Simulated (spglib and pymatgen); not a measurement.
Space group I-4 (No. 82); a = b = 5.2729 Å, c = 11.3903 Å, α = β = γ = 90.00°

```csv
atom,site,symmetry,x,y,z
Na,2c,-4..,0.0000,0.5000,0.2500
Dy,2b,-4..,0.0000,0.0000,0.5000
W,2d,-4..,0.5000,0.0000,0.2500
W,2a,-4..,0.0000,0.0000,0.0000
O,8g,1,0.2543,0.1475,0.3403
O,8g,1,0.1638,0.2473,0.0829
```

**Question.** Expand the sites to the full conventional cell.

**Answer.** 24 atoms, in fractional coordinates:

| atom | x | y | z |
|---|---|---|---|
| Na | 0.0000 | 0.5000 | 0.2500 |
| Na | 0.5000 | 0.0000 | 0.7500 |
| Dy | 0.0000 | 0.0000 | 0.5000 |
| Dy | 0.5000 | 0.5000 | 0.0000 |
| W | 0.0000 | 0.5000 | 0.7500 |
| W | 0.5000 | 0.0000 | 0.2500 |
| W | 0.0000 | 0.0000 | 0.0000 |
| W | 0.5000 | 0.5000 | 0.5000 |
| O | 0.1475 | 0.7457 | 0.6597 |
| O | 0.2457 | 0.3525 | 0.8403 |
| O | 0.2543 | 0.1475 | 0.3403 |
| O | 0.3525 | 0.7543 | 0.1597 |
| O | 0.6475 | 0.2457 | 0.1597 |
| O | 0.7457 | 0.8525 | 0.3403 |
| O | 0.7543 | 0.6475 | 0.8403 |
| O | 0.8525 | 0.2543 | 0.6597 |
| O | 0.1638 | 0.2473 | 0.0829 |
| O | 0.2473 | 0.8362 | 0.9171 |
| O | 0.2527 | 0.6638 | 0.4171 |
| O | 0.3362 | 0.2527 | 0.5829 |
| O | 0.6638 | 0.7473 | 0.5829 |
| O | 0.7473 | 0.3362 | 0.4171 |
| O | 0.7527 | 0.1638 | 0.9171 |
| O | 0.8362 | 0.7527 | 0.0829 |

Coordinates from mp-1221069 of the Materials Project (computed, not measured). By spglib and pymatgen, symprec 0.01 Å.
